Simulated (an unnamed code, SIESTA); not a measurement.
# One structure in several programs: LiAg3 (P1, 4 atoms in the cell)

Relaxation of cell and atoms.

```xyz
4
Lattice="-2.0219 2.0219 4.0503 2.0219 -2.0219 4.0503 2.0219 2.0219 -4.0503" Properties=species:S:1:pos:R:3 pbc="T T T"
Li    -0.0304    -0.0102     0.0690
Ag     0.0310     2.0322     2.0028
Ag     2.0703    -0.0190     2.0056
Ag    -0.0490     0.0189     4.0232
```

Shared settings, as the unnamed code writes them: kpoints.mp_grid.grid = 5 5 6; scf.occupations.method = gaussian; scf.occupations.width = 0.02 Ry. Potentials and cutoffs stand in the table.

```tsv
code	model	final volume (Å³/atom)	cutoff
SIESTA	GGA PBEsol, numerical atomic orbitals TZP, PseudoDojo PBEsol standard norm-conserving potentials (rewritten from UPF to PSML)	15.81	grid 350 Ry
unnamed code	PBEsol, PAW files made with PBE	16.04	default
```

The spread over the programs that give each value: final volume within 0.23 Å³/atom.

SIESTA uses small atom-centred bases, whose incompleteness enters pressures, forces and empty levels differently from a plane-wave cutoff. The programs treat the finite-basis stress differently while the cell relaxes: the unnamed code adds an estimate of it.

The starting cell comes from a database of computed structures (which also holds hypothetical and non-ambient phases and stackings), without a prior relaxation at this level. Its atoms were displaced at random from the sites of space group no. 139.

Keys are those of the unnamed code.
